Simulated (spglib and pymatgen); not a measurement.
**P$_{3}$Ru structure problem**

```
P3Ru
1.0
    5.89101     0.00000     0.00000
    1.76001     5.68081     0.00000
    2.73782     2.24139     7.29749
P Ru
12 4
Direct
  0.82961   0.08098   0.31958
  0.17039   0.91902   0.68042
  0.19322   0.52781   0.44817
  0.80678   0.47219   0.55183
  0.33892   0.21851   0.65782
  0.66108   0.78149   0.34218
  0.67755   0.66204   0.76549
  0.32245   0.33796   0.23451
  0.68230   0.05160   0.94105
  0.31770   0.94840   0.05895
  0.15272   0.31625   0.91450
  0.84728   0.68375   0.08550
  0.27676   0.63393   0.95636
  0.72324   0.36607   0.04364
  0.22770   0.92974   0.37229
  0.77230   0.07026   0.62771
```

Compute the reciprocal basis b1, b2, b3 (a_i·b_j = 2π δ_ij).

rows in 1/Å:
```
 1.0666  -0.3304  -0.2987
 0.0000   1.1060  -0.3397
 0.0000   0.0000   0.8610
```

Zone volume 1.016 Å⁻³.

Reduce the Γ-centred 6×6×6 Monkhorst–Pack mesh by symmetry and time reversal: how many points are left?

112 of 216.

Structure: Materials Project mp-28400, relaxed with DFT. By spglib and pymatgen, symprec 0.01 Å.
